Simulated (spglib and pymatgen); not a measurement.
```yaml
crystal:
  lattice:
    - [0.00000, 6.84927, 6.84927]
    - [6.84927, 0.00000, 6.84927]
    - [6.84927, 6.84927, 0.00000]
  atoms:
    - { symbol: Y, position: [0.55812, 0.55812, 0.94188] }
    - { symbol: Y, position: [0.94188, 0.55812, 0.55812] }
    - { symbol: Y, position: [0.94188, 0.94188, 0.55812] }
    - { symbol: Y, position: [0.55812, 0.94188, 0.94188] }
    - { symbol: Y, position: [0.94188, 0.55812, 0.94188] }
    - { symbol: Y, position: [0.55812, 0.94188, 0.55812] }
    - { symbol: Y, position: [0.19080, 0.80920, 0.80920] }
    - { symbol: Y, position: [0.19080, 0.19080, 0.80920] }
    - { symbol: Y, position: [0.80920, 0.19080, 0.19080] }
    - { symbol: Y, position: [0.80920, 0.80920, 0.19080] }
    - { symbol: Y, position: [0.80920, 0.19080, 0.80920] }
    - { symbol: Y, position: [0.19080, 0.80920, 0.19080] }
    - { symbol: Y, position: [0.79631, 0.40123, 0.40123] }
    - { symbol: Y, position: [0.40123, 0.79631, 0.40123] }
    - { symbol: Y, position: [0.40123, 0.40123, 0.79631] }
    - { symbol: Y, position: [0.40123, 0.40123, 0.40123] }
    - { symbol: In, position: [0.16691, 0.49927, 0.16691] }
    - { symbol: In, position: [0.16691, 0.16691, 0.49927] }
    - { symbol: In, position: [0.16691, 0.16691, 0.16691] }
    - { symbol: In, position: [0.49927, 0.16691, 0.16691] }
    - { symbol: Ir, position: [0.60928, 0.60928, 0.60928] }
    - { symbol: Ir, position: [0.17216, 0.60928, 0.60928] }
    - { symbol: Ir, position: [0.60928, 0.17216, 0.60928] }
    - { symbol: Ir, position: [0.60928, 0.60928, 0.17216] }
```

Q: Give the reciprocal lattice vectors (with 2π) and the volume of the Brillouin zone.

A: rows in 1/Å:
```
-0.4587   0.4587   0.4587
 0.4587  -0.4587   0.4587
 0.4587   0.4587  -0.4587
```

Zone volume 0.3860 Å⁻³.

Q: Reduce the Γ-centred 4×4×4 Monkhorst–Pack mesh by symmetry and time reversal: how many points are left?

A: 8 of 64.

Q: Give a standard band path and its points in this reciprocal basis.

A: One answer among several that fit: the path of Hinuma et al. (seekpath, lattice type cF2): Γ–X, X–U, K–Γ, Γ–L, L–W, W–X.

```
point      k1      k2      k3
-----  ------  ------  ------
Γ      0.0000  0.0000  0.0000
X      0.5000  0.0000  0.5000
U      0.6250  0.2500  0.6250
K      0.3750  0.3750  0.7500
L      0.5000  0.5000  0.5000
W      0.5000  0.2500  0.7500
```

The structure is the DFT-relaxed one (GGA, GGA+U or r2SCAN) of Materials Project entry mp-672679. By spglib and pymatgen, symprec 0.01 Å.
